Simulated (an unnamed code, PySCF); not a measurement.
Caution: the highest occupied level lies above zero, so the state may not be bound. This triplet is an excited state, 0.26 eV above the relaxed singlet at the level frozen-core CCSD(T)/aug-cc-pVTZ // PBE-D3(BJ)/def2-SVPD (unnamed code).

**CH4B, SMILES `[BH-]C` (excited triplet) (charge -1, multiplicity 3)**

These are PBE-D3(BJ)/def2-TZVPD // PBE-D3(BJ)/def2-SVPD in PySCF 2.14.0 values and carry that method's errors.

The highest occupied spin orbital is 2.97 eV, the total energy is -65.1741 Ha and the cost is very roughly 80 core-seconds.

```xyz
6

B      1.0695    -0.2209     0.4470
C     -0.4588     0.0222     0.0348
H      2.0690    -0.0689    -0.2549
H     -0.8203    -0.6189    -0.8191
H     -1.1637    -0.1922     0.8709
H     -0.6956     1.0788    -0.2787
```
Charge -1, spin multiplicity 3.
